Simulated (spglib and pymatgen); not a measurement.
Total pair distribution g(r) of the ideal crystal, all pairs weighted alike, broadened by a Gaussian of σ = 0.08 Å:

```
r (Å) | g(r)
      2.2 |  0.00
      2.3 | # 0.10
      2.4 | ###### 0.74
      2.5 | ########### 1.25
      2.6 | ##### 0.61
      2.7 | ######### 1.08
      2.8 | ##################### 2.42
      2.9 | ########################## 3.08
      3.0 | ############################## 3.53
      3.1 | ############ 1.41
      3.2 | ###### 0.72
      3.3 | ###### 0.66
      3.4 | # 0.15
      3.5 |  0.04
      3.6 | #### 0.46
      3.7 | ############### 1.72
      3.8 | #################### 2.39
      3.9 | ################## 2.09
      4.0 | ############### 1.71
      4.1 | ####### 0.83
      4.2 | # 0.11
      4.3 |  0.00
      4.4 |  0.01
      4.5 | # 0.17
      4.6 | ##### 0.59
      4.7 | ######## 0.96
      4.8 | ######## 0.93
      4.9 | ######### 1.10
      5.0 | ############## 1.64
      5.1 | ############## 1.64
      5.2 | ###### 0.67
      5.3 | # 0.18
      5.4 | ###### 0.72
      5.5 | ############### 1.77
      5.6 | ################## 2.07
      5.7 | ######### 1.03
      5.8 | ### 0.30
      5.9 | ## 0.24
      6.0 | ###### 0.68
```

Problem. Which structure gives this pair distribution?
(A) YN, Fm-3m (No. 225), a = b = c = 4.8967 Å, α = β = γ = 90.00°
(B) YGe3, Cmcm (No. 63), a = 4.0239 Å, b = 21.0726 Å, c = 3.8946 Å, α = β = γ = 90.00°
(C) Y5Ge3, P6₃/mcm (No. 193), a = b = 8.4932 Å, c = 6.4454 Å, α = β = 90.00°, γ = 120.00°
(D) Mn3Ge, Fm-3m (No. 225), a = b = c = 5.7649 Å, α = β = γ = 90.00°

Solution. B, YGe3, Cmcm (No. 63), a = 4.0239 Å, b = 21.0726 Å, c = 3.8946 Å, α = β = γ = 90.00°

Other candidates: YN, DFT-relaxed, Materials Project mp-2114; Mn3Ge, DFT-relaxed, Materials Project mp-865027; Y5Ge3, DFT-relaxed, Materials Project mp-17751.

Coordinates from mp-29772 of the Materials Project (computed, not measured). Analysis: spglib and pymatgen, 0.01 Å.
